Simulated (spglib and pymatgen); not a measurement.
Simulated powder pattern, Fe Kα, λ = 1.93735 Å (kinematic, ideal powder, no thermal factors, no anomalous dispersion; the 14 strongest lines at most, above 1 %, up to 2θ = 90°):

```json
[
 {"2θ (°)": "23.49", "I/Imax (%)": "20"},
 {"2θ (°)": "29.43", "I/Imax (%)": "16"},
 {"2θ (°)": "38.43", "I/Imax (%)": "6.1"},
 {"2θ (°)": "45.15", "I/Imax (%)": "15"},
 {"2θ (°)": "45.53", "I/Imax (%)": "100"},
 {"2θ (°)": "48.05", "I/Imax (%)": "18"},
 {"2θ (°)": "55.47", "I/Imax (%)": "36"},
 {"2θ (°)": "61.06", "I/Imax (%)": "6.8"},
 {"2θ (°)": "63.13", "I/Imax (%)": "9.6"},
 {"2θ (°)": "68.05", "I/Imax (%)": "4.5"},
 {"2θ (°)": "74.21", "I/Imax (%)": "7.7"},
 {"2θ (°)": "76.39", "I/Imax (%)": "20"},
 {"2θ (°)": "82.32", "I/Imax (%)": "13"},
 {"2θ (°)": "87.85", "I/Imax (%)": "19"}
]
```

### Question
Which structure gives this pattern?
A) LaSi3Os, I4mm (No. 107), a = b = 4.2859 Å, c = 9.9799 Å, α = β = γ = 90.00°
B) Er(SiOs)2, I4/mmm (No. 139), a = b = 4.1629 Å, c = 9.5176 Å, α = β = γ = 90.00°
C) NdSi3Os, I4mm (No. 107), a = b = 4.2427 Å, c = 9.9401 Å, α = β = γ = 90.00°
D) Er2AlSi2, Immm (No. 71), a = 4.0524 Å, b = 5.6200 Å, c = 8.6036 Å, α = β = γ = 90.00°

### Answer
B, Er(SiOs)2, I4/mmm (No. 139), a = b = 4.1629 Å, c = 9.5176 Å, α = β = γ = 90.00°

Other candidates: Er2AlSi2, DFT-relaxed, Materials Project mp-10529; NdSi3Os, DFT-relaxed, Materials Project mp-1068775; LaSi3Os, DFT-relaxed, Materials Project mp-1069882.

Structure: Materials Project mp-3958, relaxed with DFT. Worked out with spglib and pymatgen to 0.01 Å.
